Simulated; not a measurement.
# C on Al(100): change of the work function, part 3 of 4

Wanted: Δφ(θ) for C/Al(100), starting from the hollow site.

Plane-wave DFT, LDA, built-in PAW.

So far, work function, upper face (eV): step 2 (the clean slab) 4.49; step 3 (37 atoms, coverage 0.111 ML, cell 3x3) 4.37.

In doubt: Bader basins on short bonds can need a finer grid, which would bear on Bader charges.

## (4) The covered slab, k-mesh 5×5×1, coverage 0.25 ML

System of this step: Al16C (C/Al(100)). The cell holds 17 atoms: 16 Al and 1 C. Its edges and angles: a = 5.728 Å, b = 5.728 Å, c = 24.617 Å, α = 90.0°, β = 90.0°, γ = 90.0°. Vacuum lies along c.

Another coverage, to see how the dipoles act on each other as their distance changes.

input.yaml

```yaml
crystal:
  lattice:
    - [5.7275649276, 0.0, 0.0]
    - [0.0, 5.7275649276, 0.0]
    - [0.0, 0.0, 24.6169415855]
  atoms:
    - { symbol: Al, position: [0.25, 0.25, 0.365601875] }
    - { symbol: Al, position: [0.0, 0.0, 0.4478622968] }
    - { symbol: Al, position: [0.25, 0.25, 0.5317763165] }
    - { symbol: Al, position: [0.0, 0.0, 0.6140869097] }
    - { symbol: Al, position: [0.25, 0.75, 0.365601875] }
    - { symbol: Al, position: [0.0, 0.5, 0.4478622968] }
    - { symbol: Al, position: [0.25, 0.75, 0.5317763165] }
    - { symbol: Al, position: [0.0, 0.5, 0.6140869097] }
    - { symbol: Al, position: [0.75, 0.25, 0.365601875] }
    - { symbol: Al, position: [0.5, 0.0, 0.4478622968] }
    - { symbol: Al, position: [0.75, 0.25, 0.5317763165] }
    - { symbol: Al, position: [0.5, 0.0, 0.6140869097] }
    - { symbol: Al, position: [0.75, 0.75, 0.365601875] }
    - { symbol: Al, position: [0.5, 0.5, 0.4478622968] }
    - { symbol: Al, position: [0.75, 0.75, 0.5317763165] }
    - { symbol: Al, position: [0.5, 0.5, 0.6140869097] }
    - { symbol: C, position: [0.25, 0.25, 0.634398125] }
kpoints:
  mp_grid: { grid: [5, 5, 1] }
hamiltonian:
  xc: lda
scf:
  occupations: { method: fermi_dirac, width: 0.1 }
  convergence: { dr2_threshold: 1.0e-08 }
efield:
  axis: 3
  dipole_correction: true
  ramp_position: 0.97
  ramp_width: 0.06
relax:
  f_tol: 0.02
  max_steps: 60
  constraints: [{ sites: [0, 1, 4, 5, 8, 9, 12, 13] }]
output:
  bader: true
  dos: { projected: true, e_range: [-8, 4] }
  write_potential: true
  write_density: true
  volumetric_format: npy
  elf: true
```

The run is started by

```bash
$ dft run input.yaml --threads 4 --pin off --max-ram 6144MiB --backend cpu --events-out ev --progress --plain --runs-dir out
```

Numbers of over 12 decimals in the logs are rounded to 6 here.

The program printed:

```text
[...]
Crystal: 17 atoms, lattice volume = 807.559 Å³
Basis set: ecut = 420 eV, 15895 PW (Γ)
Bands: 43, of which v1, the nominal top of the filled ones, is band 26 counted from 1 (25 counted from 0)
Symmetry: 8 space group operations
[...]
k-points: 6 of 25
[...]
SCF iter   1: F=—  HF=-8442.931791 eV  |F-HF|=—  |Δ(HF+E_count)|=         —  Δρ=2.97e-3  dr2=5.65e-1  ethr=1.77e-3  p=-0.076 e·Å  D=-1.69e-2 V/Å  ΔV_dip=0.42 eV  dr2_dipole=1.93e-1  V_vac-E_F(+/−)=4.72/4.30 eV  ⟨swp⟩=11.7  Hψ=1718  notcnv=0  defer=1
[...]
SCF iter   8: F=-8442.892500 eV  HF=-8442.892500 eV  |F-HF|=4.07e-9  |Δ(HF+E_count)|=   1.10e-8  Δρ=2.68e-7  dr2=1.07e-9  ethr=1.92e-11  p=-0.019 e·Å  D=-4.26e-3 V/Å  ΔV_dip=0.10 eV  dr2_dipole=2.69e-11  V_vac-E_F(+/−)=4.56/4.45 eV  ⟨swp⟩=18.3  Hψ=1894  notcnv=0
SCF 1 converged in 8 iterations: F = -8442.892500 eV  dr2 = 1.07e-9
[...]
relax step   1: F+E_penalty+E_count = -8442.89249995 eV  Δ(F+E_penalty+E_count) = +0.000e0 eV  max|allowed force component| = 1.458e0 eV/Å  Δτ_max = 0.0000 Å  (8 SCF iters, accepted)
[...]
SCF iter   8: F=-8443.138354 eV  HF=-8443.138354 eV  |F-HF|=8.22e-10  |Δ(HF+E_count)|=   1.57e-8  Δρ=1.80e-7  dr2=5.51e-10  ethr=1.92e-11  p=0.004 e·Å  D=8.95e-4 V/Å  ΔV_dip=-0.02 eV  dr2_dipole=7.37e-11  V_vac-E_F(+/−)=4.41/4.44 eV  ⟨swp⟩=9.5  Hψ=1570  notcnv=0
SCF 2 converged in 8 iterations: F = -8443.138354 eV  dr2 = 5.51e-10
[...]
relax step   2: F+E_penalty+E_count = -8443.13835403 eV  Δ(F+E_penalty+E_count) = -2.459e-1 eV  max|allowed force component| = 1.189e0 eV/Å  Δτ_max = 0.1736 Å  (8 SCF iters, accepted)
[...]
SCF iter   8: F=-8443.325960 eV  HF=-8443.325960 eV  |F-HF|=4.91e-10  |Δ(HF+E_count)|=   1.73e-8  Δρ=2.33e-7  dr2=9.90e-10  ethr=1.92e-11  p=0.026 e·Å  D=5.82e-3 V/Å  ΔV_dip=-0.14 eV  dr2_dipole=7.51e-11  V_vac-E_F(+/−)=4.27/4.42 eV  ⟨swp⟩=17.3  Hψ=1864  notcnv=0
SCF 3 converged in 8 iterations: F = -8443.325960 eV  dr2 = 9.90e-10
relax step   3: F+E_penalty+E_count = -8443.32596021 eV  Δ(F+E_penalty+E_count) = -1.876e-1 eV  max|allowed force component| = 3.250e-1 eV/Å  Δτ_max = 0.1948 Å  (8 SCF iters, accepted)
[...]
relax step   4: F+E_penalty+E_count = -8443.37394570 eV  Δ(F+E_penalty+E_count) = -4.799e-2 eV  max|allowed force component| = 8.788e-2 eV/Å  Δτ_max = 0.2000 Å  (8 SCF iters, accepted)
[...]
relax step   5: F+E_penalty+E_count = -8443.37884615 eV  Δ(F+E_penalty+E_count) = -4.900e-3 eV  max|allowed force component| = 4.392e-2 eV/Å  Δτ_max = 0.0405 Å  (7 SCF iters, accepted)
[...]
relax step   6: F+E_penalty+E_count = -8443.37956192 eV  Δ(F+E_penalty+E_count) = -7.158e-4 eV  max|allowed force component| = 2.140e-2 eV/Å  Δτ_max = 0.0102 Å  (6 SCF iters, accepted)
SCF iter   1: F=—  HF=-8443.379869 eV  |F-HF|=—  |Δ(HF+E_count)|=         —  Δρ=1.14e-4  dr2=6.30e-4  ethr=1.42e-5  p=0.036 e·Å  D=8.10e-3 V/Å  ΔV_dip=-0.20 eV  dr2_dipole=5.09e-5  V_vac-E_F(+/−)=4.22/4.42 eV  ⟨swp⟩=2.0  Hψ=576  notcnv=0  defer=2
[...]
SCF iter   5: F=-8443.379733 eV  HF=-8443.379733 eV  |F-HF|=1.29e-8  |Δ(HF+E_count)|=   9.66e-8  Δρ=6.72e-7  dr2=4.18e-9  ethr=1.92e-11  p=0.036 e·Å  D=8.02e-3 V/Å  ΔV_dip=-0.20 eV  dr2_dipole=2.34e-10  V_vac-E_F(+/−)=4.22/4.42 eV  ⟨swp⟩=10.0  Hψ=2024  notcnv=0
SCF 7 converged in 5 iterations: F = -8443.379733 eV  dr2 = 4.18e-9
relax step   7: F+E_penalty+E_count = -8443.37973281 eV  Δ(F+E_penalty+E_count) = -1.709e-4 eV  max|allowed force component| = 2.874e-3 eV/Å  Δτ_max = 0.0041 Å  (5 SCF iters, accepted)
[...]
SCF converged after 5 iterations
Free energy (F): -8443.379733 eV
[...]
Internal energy: -8443.121243 eV  (E = F + TS)
E sigma→0 (E₀):  -8443.250488 eV
Entropy (-TS):   -0.258490 eV (-15.205 meV/atom)
Fermi energy:    -0.185869 eV
Dipole field:    D = 0.008008 V/Å  (p = 0.035740 e·Å, saw-weighted, corrected)
Work function:   Φ+ = 4.2210 eV   Φ− = 4.4182 eV
[...]
--- Forces (eV/Å), atoms counted from 1 ---
  atom   1  Al    -0.00000000     0.00000000     0.09370811
  atom   2  Al    -0.02778589    -0.02778589     0.00242575
  atom   3  Al    -0.00000000     0.00000000     0.00287394
  atom   4  Al    -0.00114552    -0.00114552    -0.00002412
  atom   5  Al    -0.00000000     0.00000000     0.00171671
  atom   6  Al    -0.02778589     0.02778589     0.00242575
  atom   7  Al    -0.00000000     0.00000000    -0.00211952
  atom   8  Al    -0.00114552     0.00114552    -0.00002412
  atom   9  Al     0.00000000     0.00000000     0.00171671
  atom  10  Al     0.02778589    -0.02778589     0.00242575
  atom  11  Al     0.00000000     0.00000000    -0.00211952
  atom  12  Al     0.00114552    -0.00114552    -0.00002412
  atom  13  Al     0.00000000     0.00000000    -0.10330689
  atom  14  Al     0.02778589     0.02778589     0.00242575
  atom  15  Al     0.00000000     0.00000000    -0.00211429
  atom  16  Al     0.00114552     0.00114552    -0.00002412
  atom  17  C      0.00000000     0.00000000    -0.00005708
  max |Σ_I F_I| component: 9.53e-5 eV/Å
--- Band table (eV; the first three rows and the last of 6) ---
  k-point 0: bands = [... 22 lower, -1.4990, -1.4585, -0.8983, -0.5385, -0.5385, -0.2865, -0.0639, -0.0084, ... 13 higher]
  k-point 1: bands = [... 22 lower, -1.1245, -1.0032, -0.8118, -0.5079, -0.2395, -0.1195, 0.0770, 0.4586, ... 13 higher]
  k-point 2: bands = [... 22 lower, -1.6067, -1.1270, -0.3265, -0.1694, 0.1055, 0.1860, 0.7056, 0.8196, ... 13 higher]
  k-point 5: bands = [... 22 lower, -0.6607, -0.3708, -0.2965, -0.0642, 0.1356, 0.1635, 0.4495, 0.6604, ... 13 higher]
--- Relaxed structure (7 steps of the walk, 7 accepted, 0 SCFs on fresh bases) ---
  F+E_penalty+E_count = -8443.37973281 eV   max|allowed force component| = 2.874e-3 eV/Å
  atoms:
    - { symbol: Al, position: [0.25, 0.25, 0.365602] }
    - { symbol: Al, position: [0.0, 0.0, 0.447862] }
    - { symbol: Al, position: [0.25, 0.25, 0.528895] }
    - { symbol: Al, position: [-0.00674572, -0.00674572, 0.613895] }
    - { symbol: Al, position: [0.25, 0.75, 0.365602] }
    - { symbol: Al, position: [0.0, 0.5, 0.447862] }
    - { symbol: Al, position: [0.25, 0.75, 0.528530] }
    - { symbol: Al, position: [-0.00674572, 0.506746, 0.613895] }
    - { symbol: Al, position: [0.75, 0.25, 0.365602] }
    - { symbol: Al, position: [0.5, 0.0, 0.447862] }
    - { symbol: Al, position: [0.75, 0.25, 0.528530] }
    - { symbol: Al, position: [0.506746, -0.00674572, 0.613895] }
    - { symbol: Al, position: [0.75, 0.75, 0.365602] }
    - { symbol: Al, position: [0.5, 0.5, 0.447862] }
    - { symbol: Al, position: [0.75, 0.75, 0.528564] }
    - { symbol: Al, position: [0.506746, 0.506746, 0.613895] }
    - { symbol: C, position: [0.25, 0.25, 0.612374] }
--- Bader charges: 17 sites ---
  site symbol  charge [e]  shift [e]
     0     Al      0.0345     0.0000
     1     Al      0.0144     0.0000
     2     Al      0.6595     0.0004
     3     Al      0.6480     0.0002
     4     Al      0.0295     0.0000
     5     Al      0.0144     0.0000
     6     Al     -0.1970     0.0001
     7     Al      0.6480     0.0002
     8     Al      0.0295     0.0000
     9     Al      0.0144     0.0000
    10     Al     -0.1970     0.0001
    11     Al      0.6480     0.0002
    12     Al     -0.0206     0.0000
    13     Al      0.0144     0.0000
    14     Al      0.0107     0.0000
    15     Al      0.6480     0.0002
    16      C     -2.9989     0.0010
  estimated error of the sums over rays = 3.6e-4 e
```

It took 80 s on 4 threads of Arm Neoverse V1, shared host; peak memory 1.1 GiB; 5.3 min of CPU time.

Step by step:

| step | energy less that of the first step (eV) | largest force component (eV/Å) |
| --- | --- | --- |
| 1 | 0.0000 | 1.4584 |
| 2 | -0.2459 | 1.1892 |
| 3 | -0.4335 | 0.3250 |
| 4 | -0.4814 | 0.0879 |
| 5 | -0.4863 | 0.0439 |
| 6 | -0.4871 | 0.0214 |
| 7 | -0.4872 | 0.0029 |

The run keeps the 8 symmetry operations that it works with, so distortions that break them were not tested.

The atoms that moved most (Å):

```
atom      dx      dy      dz  length
 C17   0.000   0.000  -0.542   0.542
 Al7   0.000   0.000  -0.080   0.080
Al11   0.000   0.000  -0.080   0.080
Al15   0.000   0.000  -0.079   0.079
 Al3   0.000   0.000  -0.071   0.071
 Al4  -0.039  -0.039  -0.005   0.055
 Al8  -0.039   0.039  -0.005   0.055
Al12   0.039  -0.039  -0.005   0.055
```

The relaxed structure:

```cif
data_structure
_symmetry_space_group_name_H-M 'P 1'
_symmetry_Int_Tables_number 1
_cell_length_a 5.7276
_cell_length_b 5.7276
_cell_length_c 24.6169
_cell_angle_alpha 90.000
_cell_angle_beta 90.000
_cell_angle_gamma 90.000
_cell_volume 807.56
loop_
_atom_site_label
_atom_site_type_symbol
_atom_site_fract_x
_atom_site_fract_y
_atom_site_fract_z
_atom_site_occupancy
Al1 Al 0.25000 0.25000 0.36560 1
Al2 Al 0.00000 0.00000 0.44786 1
Al3 Al 0.25000 0.25000 0.52890 1
Al4 Al 0.99325 0.99325 0.61390 1
Al5 Al 0.25000 0.75000 0.36560 1
Al6 Al 0.00000 0.50000 0.44786 1
Al7 Al 0.25000 0.75000 0.52853 1
Al8 Al 0.99325 0.50675 0.61390 1
Al9 Al 0.75000 0.25000 0.36560 1
Al10 Al 0.50000 0.00000 0.44786 1
Al11 Al 0.75000 0.25000 0.52853 1
Al12 Al 0.50675 0.99325 0.61390 1
Al13 Al 0.75000 0.75000 0.36560 1
Al14 Al 0.50000 0.50000 0.44786 1
Al15 Al 0.75000 0.75000 0.52856 1
Al16 Al 0.50675 0.50675 0.61390 1
C17 C 0.25000 0.25000 0.61237 1
```

This step gave:

| Property | Result |
| --- | --- |
| energy at zero smearing | -8443.2505 eV |
| work function, upper face | 4.221 eV |
| work function, lower face | 4.418 eV |
| dipole along the normal | 0.03574 e·Å |
| step between the vacuum levels | -0.1971 eV |

The density of states has structure finer than the step of the table below, so its rows give means over 0.25 eV, whole bins alone (the curve runs from -8 to 1.98 eV). Peaks (eV: height): -4.510: 36.0, -1.620: 21.8, 0.210: 22.1, 0.390: 18.3, 0.870: 19.4, 1.770: 17.2, 1.830: 36.8.

Density of states against energy, zero at the Fermi level; means over each step:

```csv
energy (eV),density of states (states/eV a cell)
-7.75,2.03
-7.50,4.62
-7.25,5.01
-7.00,3.44
-6.75,4.05
-6.50,6.19
-6.25,4.33
-6.00,3.41
-5.75,4.39
-5.50,5.74
-5.25,6.11
-5.00,4.25
-4.75,5.04
-4.50,8.28
-4.25,2.43
-4.00,7.37
-3.75,6.04
-3.50,4.27
-3.25,7.40
-3.00,7.32
-2.75,5.05
-2.50,5.50
-2.25,6.11
-2.00,7.02
-1.75,8.52
-1.50,6.65
-1.25,5.55
-1.00,5.73
-0.75,6.14
-0.50,5.35
-0.25,10.2
0.00,5.54
0.25,12.5
0.50,4.66
0.75,9.08
1.00,9.30
1.25,4.75
1.50,6.47
1.75,11.4
```

Projected DOS per atom over height of the atomic layer and energy from the Fermi level. Layers: Al4 Al4 Al4 Al4C from below.

Values in states/eV, 22 rows by 4 columns, each cell a mean:
```
0.60 0.42 0.46 0.52
0.35 0.30 0.20 0.36
0.71 0.48 0.45 0.43
0.57 0.47 0.59 0.47
0.46 0.31 0.36 0.42
0.49 0.23 0.40 0.41
0.43 0.31 0.29 0.32
0.46 0.43 0.33 0.32
0.62 0.43 0.43 0.39
0.40 0.33 0.30 0.33
0.44 0.32 0.33 0.39
0.39 0.32 0.34 0.41
0.34 0.39 0.31 0.32
0.26 0.26 0.27 0.33
0.32 0.30 0.39 0.45
0.29 0.27 0.28 0.35
0.30 0.36 0.27 0.32
0.19 0.27 0.21 0.20
0.24 0.33 0.35 0.43
0.17 0.24 0.23 0.24
0.22 0.32 0.29 0.23
0.09 0.18 0.18 0.12
```
Columns: height of the atomic layer (Å) from 9 to 15.1; rows upwards: energy from the Fermi level (eV) from -7.96 to 1.95.

Valence density in the ca plane at fractional y = 0.250, with atoms of Al and C within 0.2 Å of it. It is the smooth field of the valence electrons, not physical close to the nuclei.

Ten steps, logarithmic in the rise over the least value, from '0' (0.0 e/Å³) to '9' (1.7 e/Å³), each cell a mean:
```
00012345555555555555555455432110000000000000
00012455555555555555555444432110000000000000
00013454445544445544455444332110000000000000
00013444335544445543355444332110000000000000
00013454445544445544455444332110000000000000
00012455555555555555555444432110000000000000
00012345555555555555555455432110000000000000
00012345555555555555555555543210000000000000
00012345555555555555555677653210000000000000
00012455455554455554456789864210000000000000
00013454345544445543467899974210000000000000
00013454345544445543467899974210000000000000
00012455455554455554456789864210000000000000
00012345555555555555555677653210000000000000
00012345555555555555555555543210000000000000
```
Columns run along c (16.0 Å, from fractional 0.25 to 0.90 of the cell), rows up along a (5.7 Å). Atoms in or near the plane, at fractional coordinates: Al at (0.37, 0.25), Al at (0.53, 0.25), Al at (0.37, 0.75), Al at (0.53, 0.75), C at (0.61, 0.25).

Electrostatic potential energy in the ca plane at fractional y = 0.250, with atoms of Al and C within 0.2 Å of it. With pseudopotentials it is smooth inside the atoms' cores, unlike the true potential.

Ten even steps from '0' (-20 eV) to '9' (4 eV), each cell a mean:
```
99999987667887788876678887889999999999999999
99999852125788887521257888899999999999999999
99998721311688886213116899999999999999999999
99998612630589986126315899999999999999999999
99998720211688886203116889999999999999999999
99999852125788887521257888899999999999999999
99999987667887788876678887889999999999999999
99999987778887788877788887889999999999999999
99999875446888888753468877899999999999999999
99999740103688887400036621489999999999999999
99998612530589986125315200069999999999999999
99998612530589986125315200069999999999999999
99999740003688887400036621489999999999999999
99999875446888888753468877899999999999999999
99999987778887788877788887889999999999999999
```
Columns run along c (16.0 Å, from fractional 0.25 to 0.90 of the cell; values clipped at the 3rd and 97th percentile), rows up along a (5.7 Å). Atoms in or near the plane, at fractional coordinates: Al at (0.37, 0.25), Al at (0.53, 0.25), Al at (0.37, 0.75), Al at (0.53, 0.75), C at (0.61, 0.25).

ELF in the ca plane at fractional y = 0.250, with atoms of Al and C within 0.2 Å of it. It is the smooth field of the valence electrons, not physical close to the nuclei.

Ten even steps from '0' (0.00) to '9' (0.82), each cell a mean:
```
00124789987667666788764334432100000000000000
00136898667655556765676433332100000000000000
00258983114543346511157533332110000000000000
01258972412543345303146533332110000000000000
00258983114543346511157533332110000000000000
00136898667655556765676433332100000000000000
00124789987667666788764334432100000000000000
00124689877677766777643356653100000000000000
00136899877666666776544678874200000000000000
00257996336654456741257888986310000000000000
01368972313543346501059953896310000000000000
01368972313543346501059953896310000000000000
00257996336654456741157888986310000000000000
00135899887666666776544689874200000000000000
00124689876677766777643356653100000000000000
```
Columns run along c (16.0 Å, from fractional 0.25 to 0.90 of the cell), rows up along a (5.7 Å). Atoms in or near the plane, at fractional coordinates: Al at (0.37, 0.25), Al at (0.53, 0.25), Al at (0.37, 0.75), Al at (0.53, 0.75), C at (0.61, 0.25).

The relaxation took 7 steps and lowered the energy by 0.49 eV; the largest force on the free atoms ends at 0.0029 eV/Å.

By hand: a sheet of dipoles makes a step −p/(ε₀A) in the electron's potential. With e/ε₀ = 180.95 V·Å, p = 0.03574 e·Å and A = 32.80 Å², that is −180.95 × (0.03574) / 32.80 = -0.197 eV, and the two vacuum levels of the run differ by -0.197 eV.

The covered face has 4.22 eV, -0.27 eV against the clean one; the bare back face has moved by -0.07 eV, a measure of how thin the slab is. The added atoms end 0.0 Å under the highest substrate atom on average, so this is no overlayer any more.

## (5) Adsorbate added, k-mesh 5×5×1, coverage 0.5 ML

System of this step: Al8C (C/Al(100)). The cell holds 18 atoms: 16 Al and 2 C. Its edges and angles: a = 5.728 Å, b = 5.728 Å, c = 24.617 Å, α = 90.0°, β = 90.0°, γ = 90.0°. Vacuum lies along c.

Another coverage, to see how the dipoles act on each other as their distance changes.

Changes to input.yaml since step 4:

```diff
@@ -23,2 +23,3 @@
     - { symbol: C, position: [0.25, 0.25, 0.634398125] }
+    - { symbol: C, position: [0.75, 0.75, 0.634398125] }
 kpoints:
@@ -45,2 +46 @@
   volumetric_format: npy
-  elf: true
```

The program printed:

```text
[...]
Crystal: 18 atoms, lattice volume = 807.559 Å³
Basis set: ecut = 420 eV, 15895 PW (Γ)
Bands: 46, of which v1, the nominal top of the filled ones, is band 28 counted from 1 (27 counted from 0)
Symmetry: 16 space group operations
[...]
k-points: 6 of 25
[...]
2     Al      0.5440     0.0000
     3     Al      1.3758     0.0010
     4     Al      0.0029     0.0000
     5     Al      0.0805     0.0000
     6     Al     -0.4165     0.0006
     7     Al      1.3758     0.0010
[...]
14     Al      0.5440     0.0000
    15     Al      1.3758     0.0010
    16      C     -3.0399     0.0014
    17      C     -3.0399     0.0014
  estimated error of the sums over rays = 5.3e-4 e
[key lines of the parts left out:]
SCF converged after 7 iterations
Free energy (F): -8685.247320 eV
Fermi energy:    0.074544 eV
Dipole field:    D = 0.018183 V/Å  (p = 0.081148 e·Å, saw-weighted, corrected)
Work function:   Φ+ = 3.8610 eV   Φ− = 4.3086 eV
```

The job ended after 79 s (4 threads; peak memory 1.1 GiB; 5.2 min of CPU time).

Step by step:

```csv
step,energy less that of the first step (eV),largest force component (eV/Å)
1,0.0000,1.3058
2,-0.3273,0.8136
3,-0.4768,0.2671
4,-0.4896,0.1426
5,-0.4957,0.0090
```

Forces are held to the 16 operations that the run works with; a distortion that breaks them can't arise in this run.

The atoms that moved most (Å):

| atom | dx | dy | dz | length |
| --- | --- | --- | --- | --- |
| C18 | 0.000 | 0.000 | -0.457 | 0.457 |
| C17 | 0.000 | 0.000 | -0.457 | 0.457 |
| Al4 | 0.000 | 0.000 | -0.221 | 0.221 |
| Al8 | 0.000 | 0.000 | -0.221 | 0.221 |
| Al16 | 0.000 | 0.000 | -0.221 | 0.221 |
| Al12 | 0.000 | 0.000 | -0.221 | 0.221 |
| Al3 | 0.000 | 0.000 | -0.111 | 0.111 |
| Al15 | 0.000 | 0.000 | -0.111 | 0.111 |

The relaxed structure:

```
Al C
1.0
     5.72756    0.00000    0.00000
     0.00000    5.72756    0.00000
     0.00000    0.00000   24.61694
Al C
16 2
Direct
  0.25000 0.25000 0.36560
  0.00000 0.00000 0.44786
  0.25000 0.25000 0.52729
  0.00000 0.00000 0.60510
  0.25000 0.75000 0.36560
  0.00000 0.50000 0.44786
  0.25000 0.75000 0.52757
  0.00000 0.50000 0.60510
  0.75000 0.25000 0.36560
  0.50000 0.00000 0.44786
  0.75000 0.25000 0.52757
  0.50000 0.00000 0.60510
  0.75000 0.75000 0.36560
  0.50000 0.50000 0.44786
  0.75000 0.75000 0.52729
  0.50000 0.50000 0.60510
  0.25000 0.25000 0.61582
  0.75000 0.75000 0.61582
```

The relaxation took 5 steps and lowered the energy by 0.50 eV; the largest force on the free atoms ends at 0.0090 eV/Å.

The covered face has 3.86 eV, -0.63 eV against the clean one; the bare back face has moved by -0.18 eV, a measure of how thin the slab is.

(Part 3 of 4 ends here.)

[Logs are printed without paths, hosts, clocks, repeated set-up lines and the standing remarks that a program may print on its own settings, such as how far it seeks lower states.]

[Hosts, paths, dates, database ids (printed as entryN), source tags and the programs' standing remarks are cut or masked in the printed files.]

[Maps of the electrostatic potential energy from the program leave out the sawtooth potential of an applied field or a dipole correction, so their vacuum need not be flat; planar profiles and work functions include it.]

[The density of states shown here was stored with 400 of the rows of the run's finer table, so its peaks can read low, often by over a quarter, or be missed, and its means over a window can be off by a tenth or more.]
